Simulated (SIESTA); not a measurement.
# Energy from pressure between two volumes: LiCl (I4mm, 2 atoms in the cell)

```
CELL_PARAMETERS angstrom
      0.00000     2.57771     2.57771
      2.57771     0.00000     2.57771
      2.57771     2.57771     0.00000
ATOMIC_POSITIONS crystal
  Li 0.00970 0.00970 0.99030
  Cl 0.50000 0.50000 0.50000
```

Method: GGA PBEsol, numerical atomic orbitals DZP, PseudoDojo PBEsol standard norm-conserving potentials (rewritten from UPF to PSML) (SIESTA 5.4.2).

Settings: XC.functional = GGA; XC.authors = PBEsol; potentials = PseudoDojo PBEsol standard; PAO.BasisSize = DZP; PAO.EnergyShift = 0.01 Ry; MeshCutoff = 840 Ry; kgrid.MonkhorstPack = 5 5 5; OccupationFunction = FD; ElectronicTemperature = 580.23 K; PAO.Polarization.NonPerturbative = true. This cutoff ends a ladder whose last two steps agree within 1 meV/atom.

The second cell is the first with its lattice scaled by 0.98, at the same fractional positions.

The starting cell has typed, rounded lattice constants, without a prior relaxation at this level. Its lattice was rescaled by up to half a per cent. One atom was moved a little off its site on purpose. Values carry the incompleteness of an atom-centred basis.

| cell | volume (Å³/atom) | pressure (GPa) | F less the first cell's (meV/atom) |
|---|---|---|---|
| first | 17.1278 | -1.82 | 0.00 |
| second | 16.1206 | 0.16 | ? |

Q: Estimate the energy of the second cell from the pressures, and the bulk modulus between the two volumes.

A: With P = −dF/dV, the trapezoid gives ΔF ≈ −(P₁ + P₂)/2 · ΔV = −(-0.830 GPa) · (-1.0072 Å³) = -5.22 meV/atom (1 eV/Å³ = 160.22 GPa). The modulus at fixed fractional positions is B = −ΔP/Δln V = 33 GPa, a mean over the interval. P(V) is curved, so the trapezoid lies high by about |ΔV|³·B·(1 + B′)/(12·V̄²) = 0.31 meV/atom for an assumed B′ = 4, which leaves -5.53 meV/atom. The runs gave -5.28 meV/atom, a miss of 0.25 meV/atom. Cases were kept where this miss is small, so the page shows the method and is no test of it.

Left out of this page: 15 runs of the series outside the window shown, repeating another row's setting, or not comparable.
